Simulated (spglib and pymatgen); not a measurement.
```
CELL_PARAMETERS angstrom
     -2.01043     2.80629     4.42370
      2.01043    -2.80629     4.42370
      2.01043     2.80629    -4.42370
ATOMIC_POSITIONS crystal
  Nd 0.30085 0.80085 0.50000
  Nd 0.69915 0.19915 0.50000
  Al 0.00000 0.00000 0.00000
  Co 0.27024 0.50000 0.77024
  Co 0.72976 0.50000 0.22976
```

Task: Compute the reciprocal basis b1, b2, b3 (a_i·b_j = 2π δ_ij).

Result: rows in 1/Å:
```
0.0000  1.1195  0.7102
1.5627  0.0000  0.7102
1.5627  1.1195  0.0000
```

Zone volume 2.485 Å⁻³.

Task: How many irreducible k-points remain of a Γ-centred 8×8×8 mesh, with time reversal?

Result: 95 of 512.

Coordinates from mp-13430 of the Materials Project (computed, not measured). Worked out with spglib and pymatgen to 0.01 Å.
